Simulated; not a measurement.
**By hand: energy of one form of CaTiO3 over another**

This concerns the energy of one form of CaTiO3 over another. The value is E(A) − E(B), in meV per atom.

A: CaTiO3 (R3c), 10 atoms in the cell; this is a structure built by hand that this text hasn't matched to a measured one; spin state with PBE: run without spin.
```xyz
10
Lattice="-2.7289 4.7267 0.0000 -5.4579 0.0000 0.0000 -2.7289 1.5756 4.5333" Properties=species:S:1:pos:R:3 pbc="T T T"
Ca    -2.7289     1.5756     0.7420
Ca    -8.1868     4.7267     3.0087
Ti    -2.7289     1.5756     4.2912
Ti    -5.4579     3.1511     2.0245
O     -5.8530     4.7136     3.3831
O     -3.9072     2.7121     3.3831
O     -6.6134     2.0277     3.3831
O     -4.2796     4.2876     1.1165
O     -5.0628     1.5624     1.1165
O     -7.0313     3.6033     1.1165
```

B: CaTiO3 (Pnma), 20 atoms in the cell; spin state with PBE: run without spin.
```
CELL_PARAMETERS angstrom
      0.00000     0.00000     5.39562
      5.49772     0.00000     0.00000
      0.00000     7.68063     0.00000
ATOMIC_POSITIONS crystal
  Ca 0.50894 0.54312 0.75000
  Ca 0.49106 0.45688 0.25000
  Ca 0.00894 0.95688 0.25000
  Ca 0.99106 0.04312 0.75000
  Ti 0.00000 0.50000 0.50000
  Ti 0.50000 0.00000 0.50000
  Ti 0.50000 0.00000 0.00000
  Ti 0.00000 0.50000 0.00000
  O  0.07801 0.47984 0.75000
  O  0.92199 0.52016 0.25000
  O  0.57801 0.02016 0.25000
  O  0.42199 0.97984 0.75000
  O  0.79110 0.79037 0.95905
  O  0.20890 0.20963 0.04095
  O  0.29110 0.70963 0.04095
  O  0.70890 0.29037 0.95905
  O  0.70890 0.29037 0.54095
  O  0.29110 0.70963 0.45905
  O  0.20890 0.20963 0.45905
  O  0.79110 0.79037 0.54095
```

The program with PAW potentials; structures come from PBE relaxations, nuclei static, no net charge. The program runs with its default PAW set. Other levels take these structures. The lattices are those relaxed with PBE, so at other levels the solids can be strained, which adds to the spread. Larger cells are relaxed from a start prepared with the learned potential CHGNet, on a coarser mesh till forces fall under 0.03 eV/Å, which some starts already meet. A dispersion term (D3(BJ), or D4 for r2SCAN) was computed beside these levels and is taken off wherever the name lacks it.

Total energies of the cells in eV, at zero smearing width. They compare only within one column; the weights balance every element.

| cell | atoms | weight | PBE | PBE+D3(BJ) |
|---|---|---|---|---|
| A: CaTiO3 (R3c) | 10 | +2 | -12054.24780 | -12056.82954 |
| B: CaTiO3 (Pnma) | 20 | −1 | -24108.58348 | -24113.88620 |

PBE: 2 × (-12054.24780) − (-24108.58348) = 0.088 eV; dividing by 20 atoms gives 4 meV/atom.

PBE+D3(BJ): 2 × (-12056.82954) − (-24113.88620) = 0.227 eV; dividing by 20 atoms gives 11 meV/atom.
